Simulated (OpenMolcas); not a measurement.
System: [CuCl5]3-, a model complex in vacuum: trigonal bipyramidal, Cu–Cl 2.43 Å; shape imposed, not necessarily the one it adopts.

Computed with state-averaged CASSCF(9,5) on the 3d orbitals, SC-NEVPT2, ANO-RCC-MB, scalar-relativistic DKH2, RICD integrals (OpenMolcas), spin-orbit RASSI and SINGLE_ANISO.

- g values of the lowest Kramers doublet = 1.973, 2.491, 2.491
- χT at 300 K = 0.55 cm³ K/mol
- χT at 10 K = 0.51 cm³ K/mol

Susceptibility in zero field and powder magnetisation at 2 K:

```tsv
T (K)	χT (cm³ K/mol)
10	0.51
40	0.51
70	0.52
100	0.52
130	0.53
160	0.53
190	0.53
220	0.54
250	0.54
280	0.54
```

| B (T) | M (μB) |
|---|---|
| 1 | 0.43 |
| 2 | 0.76 |
| 3 | 0.96 |
| 4 | 1.07 |
| 5 | 1.12 |
| 6 | 1.14 |
| 7 | 1.15 |

No ligand orbital and no second metal shell is active in the minimal space. The geometry is a model, so the numbers describe that model and not a measured compound. Anions stand alone here, with no counter-ions or solvent.
